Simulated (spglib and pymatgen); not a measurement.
**Sr₃Ru₂O₇ structure problem**

The cell below is in an arbitrary setting: basis, origin, orientation and order of atoms are not standard.

```xyz
12
Lattice="-1.9742 1.9742 -10.1475 -1.9742 1.9742 10.1475 1.9742 1.9742 -10.1475" Properties=species:S:1:pos:R:3 pbc="T T T"
O     -1.0490     2.2951    -1.2716
O     -1.0490     2.2951    -7.5017
O     -1.0490     2.2951     2.6458
O     -1.0490     4.2693    -3.2846
O      0.9251     2.2951    -9.4604
O      0.9251     2.2951    -5.4887
O     -1.0490     2.2951   -11.4191
Ru     0.9251     2.2951   -11.4408
Ru     0.9251     2.2951    -7.4800
Sr    -1.0490     4.2693    -5.7296
Sr    -1.0490     4.2693    -9.4604
Sr    -1.0490     4.2693   -13.1912
```

**Question.** Find the space group, the conventional cell and the occupied Wyckoff positions.

**Answer.** Tetragonal, point group 4/mmm, Pearson symbol tI24; the primitive cell holds 12 atoms. Sites, in one of the equivalent choices of origin:

Space group I4/mmm (No. 139); a = 3.9483 Å, b = 3.9483 Å, c = 20.2950 Å, α = 90.00°, β = 90.00°, γ = 90.00°

| atom | site | symmetry | x | y | z |
|---|---|---|---|---|---|
| Sr | 2b | 4/mmm | 0.0000 | 0.0000 | 0.5000 |
| Sr | 4e | 4mm | 0.0000 | 0.0000 | 0.3162 |
| Ru | 4e | 4mm | 0.0000 | 0.0000 | 0.0976 |
| O | 8g | 2mm. | 0.0000 | 0.5000 | 0.0965 |
| O | 4e | 4mm | 0.0000 | 0.0000 | 0.1957 |
| O | 2a | 4/mmm | 0.0000 | 0.0000 | 0.0000 |

The structure is the DFT-relaxed one (GGA, GGA+U or r2SCAN) of Materials Project entry mp-5868. Worked out with spglib and pymatgen to 0.01 Å.
